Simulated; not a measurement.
Unnamed-code run on BaTe (Fm-3m, 2 atoms in the cell): self-consistent single point.

Method: HSE06, default PAW files made with PBE (plane waves; the unnamed code).

```
BaTe
1.0
    0.00000     3.46941     3.46941
    3.46941     0.00000     3.46941
    3.46941     3.46941     0.00000
Ba Te
1 1
Direct
  0.00000   0.00000   0.00000
  0.50000   0.50000   0.50000
```

Reference input (self-consistent single point, DFT, HSE06, plane waves, default PAW files made with PBE): basis.ecutwfc = 420 eV; kpoints.mp_grid.grid = 4 4 4; hamiltonian.xc = hse06; hamiltonian.pseudopotentials = {kind: paw} (the program's default PAW files); scf.occupations.method = fixed. This run's input differs from it in these lines:

Input for the unnamed code:
```diff
@@ -13,3 +13,3 @@
   mp_grid:
-    grid: [4, 4, 4]
+    grid: [5, 5, 5]
 hamiltonian:
```

Output, abridged:

```
   [... inner SCF lines left out ...]
SCF 1 stopped early in 2 iterations: F = -12933.113128 eV  dr2 = 9.20e-5
Functional: x = pbe(κ = 0.804, μ = 0.2195149727645171) + 0.25 (exact − pbe) at short range (hse, ω = 0.20786987370883472 Å⁻¹), c = pbe(β = 0.06672455060314922); HSE06 as pw.x's `hse` composes it (authors' and Libxc's form: `xc: wpbeh`)
Exchange kernel: α = 0.2500, screened, ω = 0.2079 Å⁻¹, Wigner–Seitz truncation, v(0) = 1046.7171 eV·Å³, q-mesh 5×5×5, nearest image of the exchange supercell L = 24.53 Å, pair-density grid 18×18×18, without the augmentation charges, whose exchange [...]
SCF 2 stopped early in 7 iterations: F = -12942.732003 eV  dr2 = 1.68e-7
hybrid outer 1: dexx = +4.498e-3 eV, tail = 4.80e-5 eV
Exchange kernel: α = 0.2500, screened, ω = 0.2079 Å⁻¹, Wigner–Seitz truncation, v(0) = 1046.7171 eV·Å³, q-mesh 5×5×5, nearest image of the exchange supercell L = 24.53 Å, pair-density grid 18×18×18, without the augmentation charges, whose exchange [...]
SCF 3 converged in 4 iterations: F = -12942.732043 eV  dr2 = 6.40e-9
hybrid outer 2: dexx = +1.697e-7 eV, tail = 1.74e-8 eV, Δε = 1.01e-3 eV (about 5.14e-5 eV left of the loop's levels)
hybrid SCF converged: 2 outer / 11 inner (+2 warm-up), last move |dexx| = 1.70e-7 eV, tail = 1.74e-8 eV
Stability not checked (fock_operator)
Free energy (F): -12942.732044 eV
Frozen-core exchange: fock
Internal energy: -12942.732044 eV  (E = F + TS)
E sigma→0 (E₀):  -12942.732044 eV
Fermi energy:    6.177090 eV
--- Forces (eV/Å), atoms counted from 1 ---
  atom   1  Ba    -0.00000000    -0.00000000     0.00000000
  atom   2  Te     0.00000000    -0.00000000    -0.00000000
--- Stress (GPa, compression-positive) ---
        1.518748       0.000000       0.000000
        0.000000       1.518748      -0.000000
        0.000000      -0.000000       1.518748
  P = ⅓ Tr σ = 1.5187 GPa (15.187 kbar)
  The stress holds the Pulay correction. Without it, at fixed plane waves, as pw.x and ABINIT print it: P = 1.5057 GPa
```

The run converged, with 13 iterations in all over 3 SCF loops. Against the reference run the free energy goes down by 2.8 meV/atom, the pressure moves little (1.56 to 1.52 GPa) and the gap on the mesh goes from 2.231 to 2.334 eV.

The starting cell comes from a database of computed structures (which also holds hypothetical and non-ambient phases and stackings), without a prior relaxation at this level. Its lattice was rescaled by a random factor within 2.5 % of one. Spin-orbit coupling is off. The unnamed code's pressure includes its estimate of the finite-basis (Pulay) stress. Another mesh or the band path of this cell gives a smaller gap, so this value is not converged in the mesh.

Cost on one core of a shared machine: roughly 80 s.
